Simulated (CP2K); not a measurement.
A user runs CP2K on ZnF₂ (P4_2/mnm, 6 atoms in the cell) and asks whether the run is sound. The aim is a self-consistent single point with DFT PBE, GPW, DZVP-MOLOPT-SR-GTH basis, GTH-PBE potentials (GTH_POTENTIALS).

Cell that was meant: a = 4.7551 Å, b = 4.7551 Å, c = 3.1677 Å, α = 90.00°, β = 90.00°, γ = 90.00°.

Part of the input:

```
        BETA 1
      &END MIXING
    &END SCF
    &XC
      &XC_FUNCTIONAL PBE
      &END XC_FUNCTIONAL
    &END XC
```

Log, with long lists cut:

```
 GLOBAL| Method name                                                        CP2K
   [... lines left out ...]
                        No outer SCF

 Extrapolation method: initial_guess

 Number of electrons:                                                         52
 Number of occupied orbitals:                                                 26
 Number of molecular orbitals:                                                35

 Number of orbital functions:                                                102
 Number of independent orbital functions:                                    102
 SCF WAVEFUNCTION OPTIMIZATION

  Step     Update method      Time    Convergence         Total energy    Change

 *** WARNING in fm/cp_fm_elpa.F:518 :: Setting real_kernel for ELPA failed ***

     1 NoMix/Diag. 0.20E+00      -     1.78994231      -218.3320819321 -2.18E+02

 *** WARNING in fm/cp_fm_elpa.F:518 :: Setting real_kernel for ELPA failed ***

     2 Broy./Diag. 0.20E+00      -     0.07022616      -203.5655156873  1.48E+01

 *** WARNING in fm/cp_fm_elpa.F:518 :: Setting real_kernel for ELPA failed ***

     3 Broy./Diag. 0.20E+00      -     0.13594993      -212.1229127806 -8.56E+00

   [... lines left out ...]

    11 Broy./Diag. 0.20E+00      -     0.00008882      -218.0495401864  6.89E-04

 *** WARNING in fm/cp_fm_elpa.F:518 :: Setting real_kernel for ELPA failed ***

    12 Broy./Diag. 0.20E+00      -     0.00001220      -218.0495937109 -5.35E-05

 *** WARNING in fm/cp_fm_elpa.F:518 :: Setting real_kernel for ELPA failed ***

    13 Broy./Diag. 0.20E+00      -     0.00001385      -218.0496624117 -6.87E-05

 *** WARNING in fm/cp_fm_elpa.F:518 :: Setting real_kernel for ELPA failed ***

    14 Broy./Diag. 0.20E+00      -     0.00000096      -218.0496766315 -1.42E-05
  *** SCF run converged in    14 steps ***

  Overlap energy of the core charge distribution:               0.00000000060723
  Self energy of the core charge distribution:               -416.55031918528852
  Core Hamiltonian energy:                                    124.88103250575892
  Hartree energy:                                             110.69500823001333
  Exchange-correlation energy:                                -37.07539818258247

  Total energy:                                              -218.04967663149151

 ENERGY| Total FORCE_EVAL ( QS ) energy [hartree]           -218.049654640426212

 FORCES| Atomic forces [hartree/bohr]
 FORCES|   Atom     x               y               z               |f|
   [... lines left out ...]
 STRESS|                        x                   y                   z
 STRESS|      x        1.03464804956E+05  -1.62853663446E-01   8.46698543421E-04
 STRESS|      y       -1.62853663446E-01   1.03464804956E+05   8.37783975524E-04
 STRESS|      z        8.46698543421E-04   8.37783975524E-04   1.66142133335E+05
 STRESS| 1/3 Trace                                             1.24357247749E+05
```

### Question
Can these results be used? Check the input.

### Answer
The run is not sound. The fault is a single k-point for a small cell. The zone centre alone samples the bands of a small cell poorly; it suits large supercells. To fix it, use a k-point mesh or a larger supercell. The run converged in 14 iterations without an error; against the sound input the free energy rises by 732 meV/atom, the pressure goes from 3.06 to 12.44 GPa, the largest force goes from 0.301 to 0.015 eV/Å and the gap on the mesh goes from 3.476 to 3.357 eV. The full log also holds: “WARNING in fm/cp_fm_elpa.F:518 :: Setting real_kernel for ELPA failed”.

An input that runs soundly differs in these lines (not the only fix; some lines may just follow from the change or write a value another way):
```diff
+    &KPOINTS
+      SCHEME MONKHORST-PACK 7 7 10
+      GAMMA_CENTERED T
+    &END KPOINTS
```

With that input, the run converged in 16 iterations: free energy E − TS -5937.8236 eV; top of the valence band (on the code's own zero) 0.68 eV; gap on the k-point mesh 3.48 eV; pressure 3.06 GPa; largest force (vector length) 0.301 eV/Å (DFT PBE, GPW, DZVP-MOLOPT-SR-GTH basis, GTH-PBE potentials (GTH_POTENTIALS)).

On the sound input: the starting cell comes from a database of computed structures (which also holds hypothetical and non-ambient phases and stackings), without a prior relaxation at this level. Its lattice was rescaled by a random factor within 2.5 % of one. Values carry the incompleteness of an atom-centred basis. With a pressure of about 3 GPa the cell is away from its equilibrium volume at this level.
